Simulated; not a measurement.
# The perfect zigzag BP nanoribbon (N = 2, F edges)

What gap, if any, does the zigzag BP nanoribbon (N = 2, F edges) have, and how does it change with the functional and under strain?

Main program and level: unnamed code; DFT PBE, plane waves, PAW; relaxation of a wire's period, in the first sound run; inputs show where later runs differ.

Most raw output is cut from this account.

### 1. The structure

The cell holds 6 atoms: 2 F, 2 B and 2 P. Its edges and angles: a = 13.770 Å, b = 7.000 Å, c = 3.222 Å, α = 90.0°, β = 90.0°, γ = 90.0°. Vacuum lies along a and b. The structure's axis is c.

### 2. Relaxing the period

Band widths follow the bond lengths, so the wire is relaxed first. The atoms and the third cell vector are free; the box across stays fixed as vacuum. Moments are seeded so that a magnetic state can form if it lies lower. A Fermi-Dirac smearing is set since the result may be a metal. The pressure printed is a third of the stress's trace over the whole box, vacuum included; only the stress along the axis is relaxed.

Input file input.yaml:

```yaml
crystal:
  lattice:
    - [13.77, 0.0, 0.0]
    - [0.0, 7.0, 0.0]
    - [0.0, 0.0, 3.2216145021]
  atoms:
    - { symbol: F, position: [0.254175744, 0.5, 0.0] }
    - { symbol: B, position: [0.356572259, 0.5, 0.0], spin: 0.5 }
    - { symbol: P, position: [0.626724764, 0.5, 0.0], spin: -0.5 }
    - { symbol: F, position: [0.745824256, 0.5, 0.0] }
    - { symbol: P, position: [0.424110385, 0.5, 0.5] }
    - { symbol: B, position: [0.559186638, 0.5, 0.5] }
magnetization:
  spin_polarized: true
kpoints:
  mp_grid: { grid: [1, 1, 25] }
scf:
  occupations: { method: fermi_dirac, width: 0.05 }
hamiltonian:
  xc: pbe
relax:
  cell: { fix: [a, b, alpha, beta, gamma] }
  max_steps: 60
```

Launch:

```
$ dft run input.yaml --threads 8 --pin off --max-ram 16384MiB --backend cpu --events-out ev --progress --plain --runs-dir out
```

Wall time 11 s (8 threads of Intel Xeon Platinum 8488C (Sapphire Rapids), shared host); peak memory 0.84 GiB.

The steps of the relaxation:

```tsv
step	energy less that of the first step (eV)	largest force component (eV/Å)	pressure (GPa)	volume (Å³)
1	0.0000	2.3530	-1.12	310.53
2	-0.1830	1.4703	-0.54	314.95
3	-0.2319	0.2760	0.11	313.95
4	-0.2334	0.0486	0.05	313.97
5	-0.2335	0.0071	0.07	313.91
6*	-0.2360	0.0070	0.08	313.91
```

Relaxation steps marked * repeat the geometry before them on a plane-wave basis chosen anew for their cell, so energy and pressure can jump there.

The run keeps the 4 symmetry operations that it works with, so distortions that break them were not tested.

```tsv
cell as run	before	after	change
c (Å)	3.222	3.257	+1.1 %
```

The atoms that moved most (Å, along periodic axes as changes of fractional coordinates times the final cell, across vacuum about the mean position):

```tsv
atom	dx	dy	dz	length
F4	-0.120	0.000	0.000	0.120
F1	0.097	0.000	0.000	0.097
P3	-0.076	0.000	0.000	0.076
B6	0.046	0.000	0.000	0.046
P5	0.030	0.000	0.000	0.030
B2	0.023	0.000	0.000	0.023
```

The relaxed structure:

```xyz
6
Lattice="13.7700 0.0000 0.0000 0.0000 7.0000 0.0000 0.0000 0.0000 3.2567" Properties=species:S:1:pos:R:3
F     3.5966    3.5000    0.0000
B     4.9333    3.5000    0.0000
P     8.5538    3.5000    0.0000
F    10.1498    3.5000    0.0000
P     5.8702    3.5000    1.6284
B     7.7463    3.5000    1.6284
```

Numbers from this step:

| Quantity | Value |
| --- | --- |
| cell length along the wire | 3.257 Å |

The cell's length comes to 3.257 Å with no moment.

### 3. Bands of the perfect wire

This step: DFT PBE, plane waves, PAW; channels and complex bands of a perfect wire.

At the relaxed period the Bloch states of the perfect wire are found at each energy: those that move forward count the open channels, and those that decay describe how a disturbance dies away inside the wire itself. An energy step of 0.035 eV is under the 0.039 eV that the program asks for its thermal average at 300 K.

Input file input.yaml:

```yaml
crystal:
  lattice:
    - [13.77, 0.0, 0.0]
    - [0.0, 7.0, 0.0]
    - [0.0, 0.0, 3.25670555]
  atoms:
    - { symbol: F, position: [0.261192279, 0.5, 0.0] }
    - { symbol: B, position: [0.358261139, 0.5, 0.0] }
    - { symbol: P, position: [0.621193246, 0.5, 0.0] }
    - { symbol: F, position: [0.737096531, 0.5, 0.0] }
    - { symbol: P, position: [0.426303959, 0.5, 0.5] }
    - { symbol: B, position: [0.562546893, 0.5, 0.5] }
kpoints:
  mp_grid: { grid: [1, 1, 25] }
  band_path: { path: ["Γ", Z], npoints: 50 }
scf:
  occupations: { method: fermi_dirac, width: 0.05 }
hamiltonian:
  xc: pbe
output:
  transmission:
    e_range: [-2, 2]
    de: 0.035
    kmesh: [1, 1]
    reduced_basis: true
    leads: [[0, 0]]
  dos: { e_range: [-5, 4] }
  write_potential: true
  write_density: true
  volumetric_format: npy
  elf: true
```

The job ended after 90 s (8 threads; peak memory 1.9 GiB; 8 min of CPU time).

Numbers from this step:

```
channels at the energy nearest the Fermi level, one spin        : 0
conductance of the lead as this run defines it                  : 3.49e-11 G₀
slowest decay in the lead at the energy nearest the Fermi level : 0.1284 Å⁻¹
band gap                                                        : 1.318 eV
```

Table of open channels of the lead, one spin by energy, zero at the Fermi level:

```tsv
energy (eV)	open channels of the lead, one spin
-2.000	2
-1.790	1
-1.615	1
-1.405	1
-1.195	1
-0.985	1
-0.810	1
-0.600	0
-0.390	0
-0.215	0
-0.005	0
0.205	0
0.415	0
0.590	0
0.800	2
1.010	1
1.185	3
1.395	4
1.605	4
1.815	4
```

The slowest values at each energy, most degenerate partners merged, listed up to 1.5 1/Å. The Im kz of the slowest decaying states by energy, zero at the Fermi level:

```tsv
energy (eV)	decay 1 (Å⁻¹)	decay 2 (Å⁻¹)	decay 3 (Å⁻¹)	decay 4 (Å⁻¹)
-2.000	0.171	0.288	0.592	0.799
-1.790	0.0858	0.194	0.291	0.587
-1.615	0.116	0.209	0.292	0.581
-1.405	0.133	0.222	0.293	0.571
-1.195	0.134	0.232	0.293	0.558
-0.985	0.121	0.238	0.292	0.543
-0.810	0.0868	0.241	0.290	0.529
-0.600	0.0677	0.242	0.289	0.509
-0.390	0.114	0.239	0.286	0.486
-0.215	0.127	0.235	0.284	0.465
-0.005	0.128	0.227	0.281	0.435
0.205	0.118	0.216	0.277	0.401
0.415	0.0933	0.202	0.271	0.362
0.590	0.0507	0.187	0.265	0.322
0.800	0.165	0.256	0.264	0.653
1.010	0.0093	0.135	0.180	0.245
1.185	0.0978	0.234	0.600	0.703
1.395	0.217	0.565	0.662	0.827
1.605	0.196	0.523	0.620	0.805
1.815	0.167	0.473	0.575	0.780
```

The electronic bands at the labelled points (eV, zero at the Fermi level):

```tsv
point	band 12	band 13	band 14	band 15	band 16	band 17	band 18	band 19
Γ	-4.28	-3.98	-2.57	-2.19	1.35	2.24	2.74	3.12
halfway	-4.97	-4.29	-3.34	-1.55	1.98	2.11	3.76	4.04
Z	-6.24	-4.15	-1.94	-0.72	0.93	1.03	1.17	4.69
```

Valence density in the ca plane at fractional y = 0.500, with atoms of F and B and P within 0.2 Å of it. It is the smooth field of the valence electrons, not physical close to the nuclei.

Ten steps, logarithmic in the rise over the least value, from '_' (0 e/Å³) to '@' (11 e/Å³), each cell a mean:
```
__________________________________
__________________________________
__________________________________
__________________________________
----::....________________....::--
%%%%##++--....________....--++##%%
@@@@%%**==::..________..::==**%%@@
++++====--::....____....::--====++
::::--====----::::::::----====--::
::--============================--
--------========----========------
......::::----========----::::....
......::::--============--::::....
::::----====--::....::--====----::
--==============----==============
----====------::::::::------====--
##**++==--::....____....::--==++**
@@@@%%**==::..________..::==**%%@@
####++==::..____________..::==++##
......________________________....
__________________________________
__________________________________
__________________________________
__________________________________
```
Columns run along c (3.3 Å), rows up along a (13.8 Å). Atoms in or near the plane, at fractional coordinates: F at (0.00, 0.26), B at (0.00, 0.36), P at (0.00, 0.62), F at (0.00, 0.74), P at (0.50, 0.43), B at (0.50, 0.56).

ELF in the ca plane at fractional y = 0.500, with atoms of F and B and P within 0.2 Å of it. It is the smooth field of the valence electrons, not physical close to the nuclei.

Values, 24 rows by 14 columns, each cell a mean:
```
0.00 0.00 0.00 0.00 0.00 0.00 0.00 0.00 0.00 0.00 0.00 0.00 0.00 0.00
0.00 0.00 0.00 0.00 0.00 0.00 0.00 0.00 0.00 0.00 0.00 0.00 0.00 0.00
0.01 0.01 0.00 0.00 0.00 0.00 0.00 0.00 0.00 0.00 0.00 0.00 0.01 0.01
0.09 0.09 0.07 0.05 0.03 0.01 0.00 0.00 0.00 0.01 0.04 0.06 0.08 0.09
0.54 0.52 0.46 0.36 0.23 0.08 0.01 0.00 0.01 0.11 0.26 0.38 0.47 0.52
0.74 0.79 0.81 0.74 0.55 0.23 0.03 0.00 0.04 0.30 0.60 0.76 0.81 0.78
0.57 0.69 0.78 0.71 0.48 0.17 0.03 0.01 0.03 0.23 0.53 0.73 0.77 0.67
0.72 0.66 0.53 0.35 0.19 0.11 0.07 0.06 0.08 0.12 0.22 0.38 0.55 0.68
0.06 0.08 0.31 0.61 0.70 0.63 0.49 0.42 0.52 0.66 0.69 0.57 0.25 0.07
0.06 0.26 0.71 0.91 0.92 0.78 0.47 0.31 0.52 0.84 0.92 0.90 0.65 0.19
0.27 0.42 0.63 0.73 0.69 0.43 0.15 0.08 0.17 0.51 0.71 0.72 0.61 0.38
0.07 0.11 0.23 0.41 0.61 0.75 0.80 0.81 0.79 0.72 0.57 0.38 0.20 0.10
0.07 0.12 0.25 0.43 0.59 0.67 0.69 0.70 0.69 0.66 0.57 0.40 0.23 0.11
0.37 0.51 0.68 0.76 0.68 0.28 0.04 0.01 0.04 0.38 0.71 0.75 0.66 0.48
0.28 0.54 0.84 0.93 0.92 0.77 0.41 0.25 0.46 0.84 0.93 0.93 0.82 0.48
0.11 0.18 0.42 0.60 0.63 0.57 0.46 0.41 0.48 0.60 0.63 0.58 0.38 0.14
0.76 0.73 0.61 0.41 0.20 0.08 0.05 0.04 0.05 0.10 0.23 0.45 0.64 0.74
0.55 0.69 0.80 0.76 0.54 0.20 0.03 0.01 0.04 0.27 0.60 0.78 0.80 0.67
0.78 0.79 0.77 0.68 0.50 0.20 0.03 0.00 0.03 0.26 0.54 0.70 0.78 0.79
0.40 0.38 0.33 0.26 0.16 0.05 0.01 0.00 0.01 0.07 0.18 0.27 0.34 0.39
0.05 0.05 0.04 0.03 0.02 0.00 0.00 0.00 0.00 0.01 0.02 0.03 0.04 0.05
0.00 0.00 0.00 0.00 0.00 0.00 0.00 0.00 0.00 0.00 0.00 0.00 0.00 0.00
0.00 0.00 0.00 0.00 0.00 0.00 0.00 0.00 0.00 0.00 0.00 0.00 0.00 0.00
0.00 0.00 0.00 0.00 0.00 0.00 0.00 0.00 0.00 0.00 0.00 0.00 0.00 0.00
```
Columns run along c (3.3 Å), rows up along a (13.8 Å). Atoms in or near the plane, at fractional coordinates: F at (0.00, 0.26), B at (0.00, 0.36), P at (0.00, 0.62), F at (0.00, 0.74), P at (0.50, 0.43), B at (0.50, 0.56).

Electrostatic potential energy in the ca plane at fractional y = 0.500, with atoms of F and B and P within 0.2 Å of it. With pseudopotentials it is smooth inside the atoms' cores, unlike the true potential.

Ten even steps from '_' (-66 eV) to '@' (3 eV), each cell a mean:
```
@@@@@@@@@@@@@@@@@@@@@@@@@@@@@@@@@@
@@@@@@@@@@@@@@@@@@@@@@@@@@@@@@@@@@
@@@@@@@@@@@@@@@@@@@@@@@@@@@@@@@@@@
@@@@@@@@@@@@@@@@@@@@@@@@@@@@@@@@@@
@@@@@@@@@@@@@@@@@@@@@@@@@@@@@@@@@@
--==++##@@@@@@@@@@@@@@@@@@@@##++==
::::--**@@@@@@@@@@@@@@@@@@@@**--::
====**##%%%%@@@@@@@@@@@@%%%%##**==
______--**%%%%%%%%%%%%%%%%**--____
____..==**##**==----==**##**==..__
**####%%%%##==..____..==##%%%%####
@@@@@@@@%%%%##********##%%%%@@@@@@
@@@@@@%%%%##++==----==++##%%%%@@@@
%%%%%%%%##==..________..==##%%%%%%
::--++####**==--::::--==**####++--
____::++%%%%%%%%%%%%%%%%%%%%++::__
--==**%%@@@@@@@@@@@@@@@@@@@@%%**==
::::--**@@@@@@@@@@@@@@@@@@@@**--::
++**##%%@@@@@@@@@@@@@@@@@@@@%%##**
@@@@@@@@@@@@@@@@@@@@@@@@@@@@@@@@@@
@@@@@@@@@@@@@@@@@@@@@@@@@@@@@@@@@@
@@@@@@@@@@@@@@@@@@@@@@@@@@@@@@@@@@
@@@@@@@@@@@@@@@@@@@@@@@@@@@@@@@@@@
@@@@@@@@@@@@@@@@@@@@@@@@@@@@@@@@@@
```
Columns run along c (3.3 Å; values clipped at the 3rd and 97th percentile), rows up along a (13.8 Å). Atoms in or near the plane, at fractional coordinates: F at (0.00, 0.26), B at (0.00, 0.36), P at (0.00, 0.62), F at (0.00, 0.74), P at (0.50, 0.43), B at (0.50, 0.56).

By hand: a barrier of this wire, of length L, would pass T ∝ exp(−2κL) at this energy; with κ = 0.128 Å⁻¹ one decade takes ln 10 / (2κ) = 8.97 Å.

At the computed energy nearest the Fermi level there are 0 channels a spin, and the thermal average gives 3.5e-11 G₀; the gap is 1.32 eV.

### 4. Levels at the same atoms, level LDA, cutoff 420 eV

This step: DFT LDA, plane waves, PAW; bands of a perfect wire at the PBE geometry.

The atoms stay at the PBE geometry and the functional changes. At fixed atoms LDA and the gradient-corrected functionals usually give like bands; this run checks that. Against the first PBE run of this kind, the mesh along the wire has 19 points against 25.

input.yaml, the sections that differ from step 3:

```yaml
kpoints:
  mp_grid: { grid: [1, 1, 19] }
  band_path: { path: ["Γ", Z], npoints: 50 }
hamiltonian:
  xc: lda
# crystal, scf: as in step 3
# output: removed
```

The job ended after 1.9 s (8 threads; peak memory 0.74 GiB; 13 s of CPU time).

This step gave:

* band gap: 1.252 eV

Electronic bands along the path, in eV, zero at the Fermi level:

```tsv
point	band 12	band 13	band 14	band 15	band 16	band 17	band 18	band 19
Γ	-4.26	-3.97	-2.54	-2.17	1.29	2.20	2.82	3.07
halfway	-4.94	-4.28	-3.33	-1.52	1.94	2.09	3.75	4.08
Z	-6.24	-4.14	-1.92	-0.70	0.93	0.98	1.12	4.65
```

The gap is 1.25 eV, against 1.32 eV under PBE at the relaxed period.

### 5. Levels at the same atoms, level PBEsol, cutoff 420 eV

This step: DFT PBEsol, plane waves, PAW; bands of a perfect wire at the PBE geometry.

input.yaml, as its differences from that of step 4:

```diff
@@ -18,2 +18,2 @@
 hamiltonian:
-  xc: lda
+  xc: pbesol
```

Wall time 1.9 s (8 threads); peak memory 0.75 GiB.

Electronic bands along the path, in eV, zero at the Fermi level:

```tsv
point	band 12	band 13	band 14	band 15	band 16	band 17	band 18	band 19
Γ	-4.25	-3.99	-2.53	-2.18	1.31	2.22	2.82	3.11
halfway	-4.94	-4.27	-3.34	-1.54	1.97	2.11	3.77	4.10
Z	-6.22	-4.13	-1.94	-0.71	0.93	1.01	1.14	4.68
```

The gap is 1.29 eV, against 1.32 eV under PBE at the relaxed period.

### 6. Levels at the same atoms, level r2SCAN, cutoff 500 eV

This step: DFT r2SCAN, plane waves, PAW; bands of a perfect wire at the PBE geometry.

The atoms stay at the PBE geometry and the functional changes. r2SCAN also reads the kinetic-energy density; it often gives larger moments and wider gaps than PBE, at a higher cost. Against the first PBE run of this kind, the cutoff is 500 eV against 420 and the mesh along the wire has 19 points against 25.

input.yaml, as its differences from that of step 5:

```diff
@@ -18,2 +18,2 @@
 hamiltonian:
-  xc: pbesol
+  xc: r2scan
```

Run time: 4.1 s. Hardware: 8 threads; peak memory 1.3 GiB; 30 s of CPU time.

Electronic bands along the path, in eV, zero at the Fermi level:

```tsv
point	band 12	band 13	band 14	band 15	band 16	band 17	band 18	band 19
Γ	-4.58	-4.27	-2.78	-2.38	1.58	2.47	3.10	3.44
halfway	-5.32	-4.59	-3.58	-1.69	2.27	2.33	4.17	4.52
Z	-6.70	-4.46	-2.09	-0.83	1.00	1.21	1.39	5.05
```

The gap is 1.54 eV, against 1.32 eV under PBE at the relaxed period.

### 7. The series together

Times are for 8 threads of Intel Xeon Platinum 8488C (Sapphire Rapids), shared host. The series side by side:

```tsv
no.	level	band gap (eV)	time	memory (GiB)
1	LDA	1.252	1.9 s	0.74
2	PBEsol	1.287	1.9 s	0.75
3	r2SCAN	1.540	4.1 s	1.3
```

### 8. Strain along the wire, period over the relaxed period 0.97, k-mesh 1×1×19

This step: DFT PBE, plane waves, PAW; relaxation at a fixed period.

The period is set to 0.97 times the relaxed one and the atoms relax within it: strain changes bond lengths and angles, which shifts the bands against each other. Against the first PBE run of this kind, the mesh along the wire has 19 points against 25.

The cell differs from the one that the last finished run ended in (c 3.257 → 3.159 Å).

Input file input.yaml:

```yaml
crystal:
  lattice:
    - [13.77, 0.0, 0.0]
    - [0.0, 7.0, 0.0]
    - [0.0, 0.0, 3.1590043835]
  atoms:
    - { symbol: F, position: [0.261192279, 0.5, 0.0] }
    - { symbol: B, position: [0.358261139, 0.5, 0.0], spin: 0.5 }
    - { symbol: P, position: [0.621193246, 0.5, 0.0], spin: -0.5 }
    - { symbol: F, position: [0.737096531, 0.5, 0.0] }
    - { symbol: P, position: [0.426303959, 0.5, 0.5] }
    - { symbol: B, position: [0.562546893, 0.5, 0.5] }
magnetization:
  spin_polarized: true
kpoints:
  mp_grid: { grid: [1, 1, 19] }
  band_path: { path: ["Γ", Z], npoints: 50 }
scf:
  occupations: { method: fermi_dirac, width: 0.05 }
hamiltonian:
  xc: pbe
relax:
  max_steps: 40
  f_tol: 0.02
output:
  stress: true
```

It took 9.5 s on 8 threads; peak memory 0.88 GiB.

(Continued in part 2 of 2.)

[Logs are printed without paths, hosts, clocks, repeated set-up lines and the standing remarks that a program may print on its own settings, such as how far it seeks lower states.]

[Hosts, paths, dates, database ids (printed as entryN), source tags and the programs' standing remarks are cut or masked in the printed files.]
